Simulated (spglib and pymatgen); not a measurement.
Space group Fddd, origin choice 1 (No. 70); a = 6.006 Å, b = 9.422 Å, c = 10.696 Å, α = 90.00°, β = 90.00°, γ = 90.00°

| atom | site | symmetry | x | y | z |
|---|---|---|---|---|---|
| Ce | 8b | 222 | 0.5000 | 0.5000 | 0.5000 |
| B | 16f | .2. | 0.0000 | 0.1778 | 0.0000 |
| Ir | 16g | ..2 | 0.0000 | 0.0000 | 0.1298 |

What layers does a cut along (010) meet, and what is the surface unit cell?

Surface mesh 6.006 Å × 6.133 Å, angle 119.3°, area 32.12 Å². The stacking repeats (up to a lateral shift) every 4.711 Å. Layers (atoms within 0.1 Å grouped), per mesh:

| layer | height (Å) | atoms | gap to next (Å) |
|---|---|---|---|
| 1 | 0.00 | B | 0.68 |
| 2 | 0.68 | Ce Ir2 | 0.68 |
| 3 | 1.36 | B | 1.00 |
| 4 | 2.36 | B | 0.68 |
| 5 | 3.04 | Ce Ir2 | 0.68 |
| 6 | 3.72 | B | 1.00 |

Structure: Materials Project mp-8680, relaxed with DFT. Analysis: spglib and pymatgen, 0.01 Å.
